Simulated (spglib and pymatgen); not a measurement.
This cell was written in a non-standard basis with a shifted origin.

```
CELL_PARAMETERS angstrom
     18.90987   -10.91762    -3.97563
    -18.90987    10.91762     0.00000
     12.60658     0.00000    -3.97563
ATOMIC_POSITIONS crystal
  Ca 0.37453 0.58631 0.54347
  Ca 0.05693 0.75297 0.36107
  Ca 0.05693 0.41964 0.36107
  Ca 0.92173 0.76871 0.99627
  Ca 0.37453 0.40391 0.54347
  Ir 0.41093 0.94791 0.50707
  Ir 0.84333 0.87271 0.07467
  Ir 0.41093 0.07871 0.50707
  Ir 0.61593 0.26701 0.80207
  Ir 0.48103 0.70801 0.93697
  Ir 0.93373 0.09391 0.98427
  Ir 0.07383 0.90561 0.34417
  Ir 0.32613 0.22471 0.59187
  Ir 0.13293 0.62431 0.28507
  Ir 0.93373 0.45551 0.98427
  Ir 0.05693 0.08631 0.36107
  Ir 0.98413 0.29991 0.93387
  Ir 0.07383 0.28391 0.34417
  Ir 0.51893 0.54831 0.89907
  Ir 0.48103 0.88871 0.93697
  Ir 0.32613 0.71711 0.59187
  Ir 0.61593 0.46461 0.80207
  Ir 0.51893 0.08631 0.89907
  Ir 0.84333 0.58631 0.07467
  P  0.21423 0.07041 0.70377
  P  0.76193 0.10221 0.15607
  P  0.69593 0.90581 0.72207
  P  0.23743 0.08631 0.18057
  P  0.69913 0.08631 0.71887
  P  0.23743 0.26681 0.18057
  P  0.69463 0.41311 0.22337
  P  0.76193 0.27541 0.15607
  P  0.69913 0.72851 0.71887
  P  0.21423 0.75951 0.70377
  P  0.77253 0.44411 0.64547
  P  0.69463 0.89721 0.22337
```

**Question.** Find the space group, the conventional cell and the occupied Wyckoff positions.

**Answer.** Hexagonal, point group -6m2, Pearson symbol hP36; the primitive cell holds 36 atoms. Sites, in one of the equivalent choices of origin:

Space group P-62m (No. 189); a = b = 12.607 Å, c = 3.976 Å, α = β = 90.00°, γ = 120.00°

```
atom  site  symmetry       x       y       z
----  ----  --------  ------  ------  ------
Ca      3g       m2m  0.8176  0.8176  0.5000
Ca      2c      -6..  0.3333  0.6667  0.0000
P       6k       m..  0.3109  0.4841  0.5000
P       3f       m2m  0.1805  0.1805  0.0000
P       3f       m2m  0.0000  0.3578  0.0000
Ir      6j       m..  0.1976  0.3783  0.0000
Ir      6k       m..  0.1308  0.4924  0.5000
Ir      3g       m2m  0.2864  0.2864  0.5000
Ir      3f       m2m  0.0000  0.5380  0.0000
Ir      1a      -62m  0.0000  0.0000  0.0000
```

The structure is the DFT-relaxed one (GGA, GGA+U or r2SCAN) of Materials Project entry mp-18360. Analysis: spglib and pymatgen, 0.01 Å.
